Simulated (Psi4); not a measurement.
ClO3Re (SMILES [O]=[Re](=[O])(=[O])[Cl]), singlet, at a GFN2-xTB geometry (such geometries of metal compounds can be far from the true shape) (core potentials on Re); Psi4 with PW6B95/def2-SVP.

The Psi4 input:
```
memory 2 GB

molecule {
0 1
Re    0.16812656   -0.01347504   -0.11910118
O     1.15972568    1.26571270    0.26276853
O     0.90492451   -1.46700243    0.21226182
O    -0.32992847    0.06225496   -1.70391054
Cl   -1.55807447    0.12487682    1.10374294
}

set {
  basis def2-svp
}

energy('pw6b95')
print_variables()
```

Task: What does Psi4 print? Leave out banner, timings and long lists.

Result: 
```
   => Loading Basis Set <=

    Name: DEF2-SVP
    Role: ORBITAL
    Keyword: BASIS

    !!!  WARNING: ECP capability is in beta. Please check occupations closely.  !!!

         ---------------------------------------------------------
                                   SCF
               by Justin Turney, Rob Parrish, Andy Simmonett
                          and Daniel G. A. Smith
                              RKS Reference
         ---------------------------------------------------------

  ==> Geometry <==

    Molecular point group: c1
    Full point group: C1

    Geometry (in Angstrom), charge = 0, multiplicity = 1:

       Center              X                  Y                   Z               Mass
    ------------   -----------------  -----------------  -----------------  -----------------
         RE           0.150732288975    -0.012080918719    -0.106779043197   186.955750100000
         O            1.142331408975     1.267106821281     0.275090666803    15.994914619570
         O            0.887530238975    -1.465608308719     0.224583956803    15.994914619570
         O           -0.347322741025     0.063649081281    -1.691588403197    15.994914619570
         CL          -1.575468741025     0.126270941281     1.116065076803    34.968852682000

  Running in c1 symmetry.

  Rotational constants: A =      0.13987  B =      0.07651  C =      0.07651 [cm^-1]
  Rotational constants: A =   4193.14722  B =   2293.57994  C =   2293.57994 [MHz]
  Nuclear repulsion =  285.660841118122107

  Charge       = 0
  Multiplicity = 1
  Electrons    = 56
  Nalpha       = 28
  Nbeta        = 28

  ==> Algorithm <==

  SCF Algorithm Type is DF.
  DIIS enabled.
  MOM disabled.
  Fractional occupation disabled.
  Guess Type is SAD.
  Energy threshold   = 1.00e-06
  Density threshold  = 1.00e-06
  Integral threshold = 1.00e-12

  ==> Primary Basis <==

  Basis Set: DEF2-SVP
    Blend: DEF2-SVP
    Number of shells: 38
    Number of basis functions: 92
    Number of Cartesian functions: 101
    Spherical Harmonics?: true
    Max angular momentum: 3

  Core potential: DEF2-SVP
    Number of shells: 4
    Number of ECP primitives: 10
    Number of ECP core electrons: 60
    Max angular momentum: 3

  ==> DFT Potential <==

   => LibXC <=

    Version 7.1.2
    S. Lehtola, C. Steigemann, M. J. T. Oliveira, and M. A. L. Marques,  SoftwareX 7, 1–5 (2018) (10.1016/j.softx.2017.11.002)

   => Composite Functional: PW6B95 <=

    PW6B95 Hybrid Meta-GGA XC Functional

    Y. Zhao and D. Truhlar, J. Phys. Chem. A., 109,5656-5667, 2005

    Deriv               =              1
    GGA                 =           TRUE
    Meta                =           TRUE

    Exchange Hybrid     =           TRUE
    MP2 Hybrid          =          FALSE

   => Exchange Functionals <=

    0.7200   XC_GGA_X_MPW91

   => Exact (HF) Exchange <=

    0.2800               HF

   => Correlation Functionals <=

    1.0000   XC_MGGA_C_BC95

   => LibXC Density Thresholds  <==

    XC_MGGA_C_BC95:  1.00E-14
    XC_GGA_X_MPW91:  1.00E-15

   => Molecular Quadrature <=

    Radial Scheme          =       TREUTLER
    Pruning Scheme         =           NONE
    Nuclear Scheme         =       TREUTLER

    Blocking Scheme        =         OCTREE
    BS radius alpha        =              1
    Pruning alpha          =              1
    Radial Points          =             75
    Spherical Points       =            302
    Total Points           =         108593
    Total Blocks           =            901
    Max Points             =            256
    Max Functions          =             89
    Weights Tolerance      =       1.00E-15

   => Loading Basis Set <=

    Name: (DEF2-SVP AUX)
    Role: JKFIT
    Keyword: DF_BASIS_SCF

  ==> Integral Setup <==

  SCF_SUBTYPE=INCORE selected. In-core MEM_DF algorithm will be used.
  Using in-core AOs.

  ==> MemDFJK: Density-Fitted J/K Matrices <==

    J tasked:                   Yes
    K tasked:                   Yes
    wK tasked:                   No
    Algorithm:                 Core
    Schwarz Cutoff:           1E-12
    Mask sparsity (%):       1.3941
    Fitting Condition:        1E-10

   => Auxiliary Basis Set <=

  Basis Set: (DEF2-SVP AUX)
    Blend: DEF2-UNIVERSAL-JKFIT
    Number of shells: 158
    Number of basis functions: 586
    Number of Cartesian functions: 775
    Spherical Harmonics?: true
    Max angular momentum: 6

  Minimum eigenvalue in the overlap matrix is 7.1984829287E-03.
  Reciprocal condition number of the overlap matrix is 1.6831146437E-03.
    Using symmetric orthogonalization.

  ==> Pre-Iterations <==

  SCF Guess: Superposition of Atomic Densities via on-the-fly atomic UHF (no occupation information).

   -------------------------
    Irrep   Nso     Nmo
   -------------------------
     A         92      92
   -------------------------
    Total      92      92
   -------------------------

  ==> Iterations <==

                           Total Energy        Delta E     RMS |[F,P]|

   @DF-RKS iter SAD:  -763.54654628605795   -7.63547e+02   0.00000e+00
   @DF-RKS iter   1:  -763.25452525123774    2.92021e-01   1.91398e-02 DIIS/ADIIS
   @DF-RKS iter   2:  -755.99293447263983    7.26159e+00   4.56594e-02 DIIS/ADIIS
   @DF-RKS iter   3:  -764.37496898377503   -8.38203e+00   7.76624e-03 DIIS/ADIIS
   @DF-RKS iter   4:  -764.39948380674855   -2.45148e-02   7.02066e-03 DIIS/ADIIS
   @DF-RKS iter   5:  -764.55689081356957   -1.57407e-01   1.57573e-03 DIIS/ADIIS
   @DF-RKS iter   6:  -764.56335849864422   -6.46769e-03   8.27260e-04 DIIS/ADIIS
   @DF-RKS iter   7:  -764.56549077914519   -2.13228e-03   2.39787e-04 DIIS/ADIIS
   @DF-RKS iter   8:  -764.56560832752587   -1.17548e-04   1.50944e-04 DIIS/ADIIS
   @DF-RKS iter   9:  -764.56568369559284   -7.53681e-05   1.55216e-05 DIIS
   @DF-RKS iter  10:  -764.56568466339695   -9.67804e-07   3.24779e-06 DIIS
   @DF-RKS iter  11:  -764.56568470446746   -4.10705e-08   7.45313e-07 DIIS
  Energy and wave function converged.

  ==> Post-Iterations <==

   Electrons on quadrature grid:
      Ntotal   =   56.0000085494 ; deviation = 8.549e-06

    Orbital Energies [Eh]
    ---------------------

    Doubly Occupied:

       1A   -101.971526     2A    -19.368107     3A    -19.368010
       4A    -19.368001     5A     -9.637268     6A     -7.374803
       7A     -7.369348     8A     -7.369348     9A     -3.425950
      10A     -1.982795    11A     -1.982794    12A     -1.972624
      13A     -1.020565    14A     -0.992219    15A     -0.992215
      16A     -0.911773    17A     -0.530023    18A     -0.530021
      19A     -0.524502    20A     -0.515412    21A     -0.515410
      22A     -0.463157    23A     -0.404001    24A     -0.404000
      25A     -0.401967    26A     -0.378786    27A     -0.378778
      28A     -0.378597

    Virtual:

      29A     -0.107298    30A     -0.107296    31A     -0.071797
      32A     -0.000442    33A      0.006708    34A      0.006710
      35A      0.068820    36A      0.080856    37A      0.080860
      38A      0.210839    39A      0.304570    40A      0.304573
      41A      0.306653    42A      0.327408    43A      0.327410
      44A      0.575551    45A      0.615977    46A      0.623474
      47A      0.623475    48A      0.720803    49A      0.720810
      50A      0.768100    51A      0.808038    52A      0.808041
      53A      0.926879    54A      0.926882    55A      0.948627
      56A      0.985163    57A      0.985167    58A      0.991961
      59A      1.049409    60A      1.077775    61A      1.077781
      62A      1.105294    63A      1.133246    64A      1.133250
      65A      1.181681    66A      1.246466    67A      1.246479
      68A      1.314420    69A      1.370191    70A      1.370196
      71A      1.451835    72A      1.527162    73A      1.527162
      74A      1.625988    75A      1.676611    76A      2.559033
      77A      2.580438    78A      2.580473    79A      2.614614
      80A      2.614639    81A      2.636347    82A      2.753255
      83A      2.753257    84A      2.834601    85A      2.898711
      86A      2.898712    87A      3.013192    88A      3.196267
      89A      3.196276    90A      3.448367    91A     64.868822
      92A    505.905138

    Final Occupation by Irrep:
              A
    DOCC [    28 ]
    NA   [    28 ]
    NB   [    28 ]

  @DF-RKS Final Energy:  -764.56568470446746

   => Energetics <=

    Nuclear Repulsion Energy =            285.6608411181221072
    One-Electron Energy =               -1645.8274264254425816
    Two-Electron Energy =                 641.9913240941430104
    DFT Exchange-Correlation Energy =     -46.3904234912900293
    Empirical Dispersion Energy =           0.0000000000000000
    VV10 Nonlocal Energy =                  0.0000000000000000
    Total Energy =                       -764.5656847044674578

Computation Completed

Properties will be evaluated at   0.000000,   0.000000,   0.000000 [a0]

Properties computed using the SCF density matrix

 Multipole Moments:

 ------------------------------------------------------------------------------------
     Multipole            Electronic (a.u.)      Nuclear  (a.u.)        Total (a.u.)
 ------------------------------------------------------------------------------------

 L = 1.  Multiply by 2.5417464519 to convert [e a0] to [Debye]
 Dipole X            :         20.3241440          -20.9035325           -0.5793884
 Dipole Y            :         -1.6289473            1.6753801            0.0464328
 Dipole Z            :        -14.3976366           14.8081026            0.4104660
 Magnitude           :                                                    0.7115682

 ------------------------------------------------------------------------------------

  Variable Map:
  ----------------------------------------------------------------------------
  "CURRENT ENERGY"              =>    -764.565684704467
  "CURRENT REFERENCE ENERGY"    =>    -764.565684704467
  "DD SOLVATION ENERGY"         =>       0.000000000000
  "DFT FUNCTIONAL TOTAL ENERGY" =>    -764.565684704467
  "DFT TOTAL ENERGY"            =>    -764.565684704467
  "DFT VV10 ENERGY"             =>       0.000000000000
  "DFT XC ENERGY"               =>     -46.390423491290
  "GRID ELECTRONS ALPHA"        =>      28.000004274714
  "GRID ELECTRONS BETA"         =>      28.000004274714
  "GRID ELECTRONS TOTAL"        =>      56.000008549428
  "NUCLEAR REPULSION ENERGY"    =>     285.660841118122
  "ONE-ELECTRON ENERGY"         =>   -1645.827426425443
  "PCM POLARIZATION ENERGY"     =>       0.000000000000
  "PE ENERGY"                   =>       0.000000000000
  "SCF ITERATION ENERGY"        =>    -764.565684704467
  "SCF ITERATIONS"              =>      11.000000000000
  "SCF TOTAL ENERGY"            =>    -764.565684704467
  "TWO-ELECTRON ENERGY"         =>     641.991324094143
  "XC GRID RADIAL POINTS"       =>      75.000000000000
  "XC GRID SPHERICAL POINTS"    =>     302.000000000000
  "XC GRID TOTAL POINTS"        =>  108593.000000000000

  Array Variable Map:
  ----------------------------------------------------------------------------
  "CURRENT DIPOLE"              =>      -0.579388432973 ... 0.410466034277 1 by 3
  "SCF DIPOLE"                  =>      -0.579388432973 ... 0.410466034277 1 by 3
  "SCF TOTAL ENERGIES"          =>    -763.546546286058 ... -764.565684704467 1 by 12
```
